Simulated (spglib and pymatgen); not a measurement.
PrSm$_{3}$S$_{4}$ in R-3m

Space group R-3m, hexagonal axes (No. 166); a = b = 4.021 Å, c = 39.654 Å, α = β = 90.00°, γ = 120.00°

| atom | site | symmetry | x | y | z |
|---|---|---|---|---|---|
| Pr | 3a | -3m | 0.0000 | 0.0000 | 0.0000 |
| Sm | 6c | 3m | 0.0000 | 0.0000 | 0.2491 |
| Sm | 3b | -3m | 0.0000 | 0.0000 | 0.5000 |
| S | 6c | 3m | 0.0000 | 0.0000 | 0.3770 |
| S | 6c | 3m | 0.0000 | 0.0000 | 0.1254 |

In the conventional cell, repeated periodically, the Sm atom at (0.0000, 0.0000, 0.5000) of the first cell is removed; no atom relaxes.

Problem. Give the symmetry of the changed crystal and its independent sites.

Solution. Trigonal, point group -3m (order 12, from 12), Pearson symbol hP23. Sites in one of the equivalent settings:

Space group P-3m1 (No. 164); a = 4.021 Å, b = 4.021 Å, c = 39.654 Å, α = 90.00°, β = 90.00°, γ = 120.00°

```tsv
atom	site	symmetry	x	y	z
Pr	1a	-3m.	0.0000	0.0000	0.0000
Sm	2d	3m.	0.6667	0.3333	0.0842
Sm	2c	3m.	0.0000	0.0000	0.2492
Sm	2d	3m.	0.3333	0.6667	0.1667
S	2d	3m.	0.3333	0.6667	0.2896
S	2d	3m.	0.3333	0.6667	0.0437
S	2d	3m.	0.6667	0.3333	0.2079
S	2c	3m.	0.0000	0.0000	0.1254
Pr	2d	3m.	0.6667	0.3333	0.3333
Sm	2d	3m.	0.3333	0.6667	0.4175
S	2c	3m.	0.0000	0.0000	0.3770
S	2d	3m.	0.6667	0.3333	0.4588
```

Coordinates from mp-1219738 of the Materials Project (computed, not measured). (spglib and pymatgen; tolerance 0.01 Å.)
